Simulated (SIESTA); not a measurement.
Worked example: relaxation of cell and atoms of BeO (P6_3mc, 8 atoms in the cell) in SIESTA.

Method: SIESTA with GGA PBE, numerical atomic orbitals TZP, PseudoDojo PBE standard norm-conserving potentials (rewritten from UPF to PSML).

```
CELL_PARAMETERS angstrom
      2.71677     0.00000     0.00000
     -1.35838     2.35279     0.00000
      0.00000     0.00000     8.89400
ATOMIC_POSITIONS crystal
  Be 0.00000 0.00000 0.00000
  Be 0.00000 0.00000 0.50000
  Be 0.66667 0.33333 0.75018
  Be 0.33333 0.66667 0.25018
  O  0.00000 0.00000 0.81216
  O  0.00000 0.00000 0.31216
  O  0.66667 0.33333 0.56329
  O  0.33333 0.66667 0.06329
```

Reference input (self-consistent single point, DFT, GGA PBE, numerical atomic orbitals TZP, PseudoDojo PBE standard norm-conserving potentials (rewritten from UPF to PSML)): XC.functional = GGA; XC.authors = PBE; potentials = PseudoDojo PBE standard; PAO.BasisSize = TZP; PAO.EnergyShift = 0.01 Ry; MeshCutoff = 400 Ry; kgrid.MonkhorstPack = 7 7 2; OccupationFunction = FD; ElectronicTemperature = 100 meV; PAO.Polarization.NonPerturbative = true; MaxSCFIterations = 150; SCF.Mixer.Method = Pulay. This run's input differs from it in these lines:

```diff
@@ -33,3 +33,3 @@
 PAO.Polarization.NonPerturbative true
-MeshCutoff                   400 Ry
+MeshCutoff                   240 Ry
 %block kgrid.MonkhorstPack
@@ -48,2 +48,7 @@
 Diag.ParallelOverK           true
+MD.TypeOfRun                 CG
+MD.Steps                     40
+MD.MaxForceTol               0.02 eV/Ang
+MD.VariableCell              true
+MD.MaxStressTol              0.05 GPa
 WriteForces                  true
```

Log, with long lists cut:

```
        iscf     Eharris(eV)        E_KS(eV)     FreeEng(eV)     dDmax    Ef(eV) dHmax(eV)
   scf:    1    -3285.979806    -3328.567198    -3328.567198  1.412841-10.379189  3.458221
   scf:    2    -3329.400078    -3329.002084    -3329.002084  0.041603-10.257289  2.649343
   scf:    3    -3329.727131    -3329.566062    -3329.566062  0.136133 -9.759410  1.247874
   scf:    4    -3329.585862    -3329.580852    -3329.580852  0.105723 -8.926951  0.138184
   scf:    5    -3329.582749    -3329.582641    -3329.582641  0.014400 -8.985770  0.027183
   [... 3 lines left out ...]
   scf:    9    -3329.582748    -3329.582749    -3329.582749  0.000490 -8.987380  0.001183
   scf:   10    -3329.582749    -3329.582749    -3329.582749  0.000118 -8.986895  0.000080
   scf:   11    -3329.582749    -3329.582749    -3329.582749  0.000014 -8.986947  0.000061
   scf:   12    -3329.582749    -3329.582749    -3329.582749  0.000005 -8.986924  0.000001
SCF Convergence by DM+H criterion
max |DM_out - DM_in|         :     0.0000054264
max |H_out - H_in|      (eV) :     0.0000011152
SCF cycle converged after 12 iterations

Using DM_out to compute the final energy and forces

siesta: E_KS(eV) =            -3329.5827

siesta: E_KS - E_eggbox =     -3329.5827

siesta: Atomic forces (eV/Ang):
     1    0.000442   -0.000256    0.095639
     2   -0.000442    0.000256    0.095639
     3    0.000488   -0.000283   -0.022134
     4   -0.000488    0.000283   -0.022134
     5   -0.000799    0.000462    0.150318
     6    0.000799   -0.000462    0.150318
     7    0.000681   -0.000394   -0.227658
     8   -0.000681    0.000394   -0.227658
   Tot    0.000000   -0.000000   -0.007669
   Max    0.227658
   Res    0.083697    sqrt( Sum f_i^2 / 3N )
   Max    0.227658    constrained

   [... lines left out ...]
siesta: Pressure (static):        -85.14943808  kBar
siesta: Pressure (total):        -85.14943808  kBar
No target stress found, assuming hydrostatic MD.TargetPressure.
Target stress (kBar)
outcell: Cell volume (Ang**3)        :     55.5256
        iscf     Eharris(eV)        E_KS(eV)     FreeEng(eV)     dDmax    Ef(eV) dHmax(eV)
siesta: Pressure (static):          0.27718178  kBar
siesta: Pressure (total):          0.27718178  kBar
outcell: Cell volume (Ang**3)        :     55.5256
siesta: FreeEng =     -3329.626619
   [... lines left out ...]
siesta:    -0.000243    0.000120    0.000000
siesta:     0.000120   -0.000104   -0.000000
siesta:     0.000000   -0.000000   -0.000172

siesta: Cell volume =         55.525557 Ang**3

siesta: Pressure (static):
siesta:                Solid            Molecule  Units
siesta:           0.00000188          0.00000419  Ry/Bohr**3
siesta:           0.00017300          0.00038450  eV/Ang**3
siesta:           0.27718178          0.61603663  kBar
```

The run converged. 

Summary of the result:
| Item | Result |
|---|---|
| Free energy E − TS | -3329.6266 eV |
| Top of the valence band (on the code's own zero) | -13.16 eV |
| Gap on the k-point mesh | 7.50 eV |
| Pressure | 0.03 GPa |
| Largest force (vector length) | 0.010 eV/Å |
| Final cell | a = b = 2.7027 Å, c = 8.7797 Å, α = β = 90.00°, γ = 120.03° |
| Final volume per atom | 6.94 Å³ |
| Relaxation steps | 18 |

The starting cell was generated: these elements placed on a structure prototype, without a prior relaxation; it need not be a known phase or ordering of this composition. Values carry the incompleteness of an atom-centred basis.

Cost on one core of a shared machine: roughly 3 min.
